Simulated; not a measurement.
Worked example: self-consistent single point of MnO (Fm-3m, 4 atoms in the cell) in the unnamed code.

Computed with PBEsol, default PAW files made with PBE (plane waves; the unnamed code).

```yaml
crystal:
  lattice:
    - [4.37340, 2.18670, 2.18670]
    - [2.18670, 4.37340, 2.18670]
    - [2.18670, 2.18670, 4.37340]
  atoms:
    - { symbol: Mn, position: [0.00000, 0.00000, 0.00000], spin: 5.0 }
    - { symbol: Mn, position: [0.50000, 0.50000, 0.50000], spin: -5.0 }
    - { symbol: O, position: [0.25000, 0.25000, 0.25000] }
    - { symbol: O, position: [0.75000, 0.75000, 0.75000] }
```
(The spins are starting values, not results.)

Reference input (self-consistent single point, DFT, PBE, plane waves, default PAW files): kpoints.mp_grid.grid = 7 7 7; hamiltonian.xc = pbe; hamiltonian.pseudopotentials = {kind: paw} (the program's default PAW files); magnetization.spin_polarized = true; scf.occupations.method = fermi_dirac; scf.occupations.width = 0.01 eV. This run's input differs from it in these lines:

Input for the unnamed code:
```diff
@@ -14,3 +14,3 @@
 hamiltonian:
-  xc: pbe
+  xc: pbesol
   pseudopotentials:
```

The program printed (abridged):

```
SCF iter   1: F=—  HF=-8859.584055 eV  |F-HF|=—  |Δ(HF+E_count)|=         —  Δρ=9.16e-2 (↑9.16e-2 ↓9.16e-2)  dr2=1.11e1  dr2_m=1.05e-1  M=0.000 μB ∫|m|=8.792 μB  β_m=0.30  ethr=3.10e-3  ⟨swp⟩=4.2  Hψ=4953  notcnv=0  defer=3
Mixer restart at iter 1: flushing history
all-band conjugate gradients solve this SCF's bands
preconditioner: auto → none
   [... lines left out ...]
SCF iter   8: F=—  HF=-8858.944730 eV  |F-HF|=—  |Δ(HF+E_count)|=   6.96e-7  Δρ=9.55e-6 (↑9.55e-6 ↓9.55e-6)  dr2=3.18e-8  dr2_m=2.75e-8  M=0.000 μB ∫|m|=8.925 μB  β_m=0.84  ethr=3.62e-9  ⟨swp⟩=2.0  Hψ=1857  notcnv=0  defer=210
SCF iter   9: F=-8858.944730 eV  HF=-8858.944730 eV  |F-HF|=2.91e-10  |Δ(HF+E_count)|=   1.15e-8  Δρ=1.46e-6 (↑1.46e-6 ↓1.46e-6)  dr2=6.08e-10  dr2_m=6.40e-10  M=0.000 μB ∫|m|=8.925 μB  ethr=7.56e-11  ⟨swp⟩=7.1  Hψ=6419  notcnv=0
SCF 1 converged in 9 iterations: F = -8858.944730 eV  dr2 = 6.08e-10
Magnetization: 0.0000 μB (21.0000 up, 21.0000 down)
Absolute magnetization: 8.9261 μB (∫|ρ↑−ρ↓|, with the PAW one-centre terms)
Spin contamination: 4.6585 ħ² per cell (⟨S²⟩ above its minimum at these occupations)
Per-site moments (μB) at R_I (Å): [(3.9809058248073854, 0.9020137499999994), (-3.9809058248073845, 0.9020137500000002), (4.461161949861236e-16, 0.9020137500000002), (-3.475947187720199e-16, 0.9020137499999994)]
Free energy (F): -8858.944730 eV
Internal energy: -8858.944730 eV  (E = F + TS)
E sigma→0 (E₀):  -8858.944730 eV
Fermi energy:    13.950819 eV
--- Forces (eV/Å), atoms counted from 1 ---
  atom   1  Mn    -0.00000000     0.00000000     0.00000000
   [... zero for the other atoms too ...]
--- Stress (GPa, compression-positive) ---
       -0.265317      -2.182873      -2.182873
       -2.182873      -0.265317      -2.182873
       -2.182873      -2.182873      -0.265317
  P = ⅓ Tr σ = -0.2653 GPa (-2.653 kbar)
  The stress holds the Pulay correction. Without it, at fixed plane waves, as pw.x and ABINIT print it: P = -0.9223 GPa
```

The run converged in 9 iterations. Against the reference run the pressure goes from 7.24 to -0.27 GPa and the gap on the mesh goes from 1.028 to 0.907 eV.

The starting cell has typed, rounded lattice constants, without a prior relaxation at this level. Its lattice was rescaled by a random factor within 2.5 % of one. The magnetic order is the one reached from the typed start; others were not searched systematically. The unnamed code's pressure includes its estimate of the finite-basis (Pulay) stress. Without the estimate this run gives -0.92 GPa.
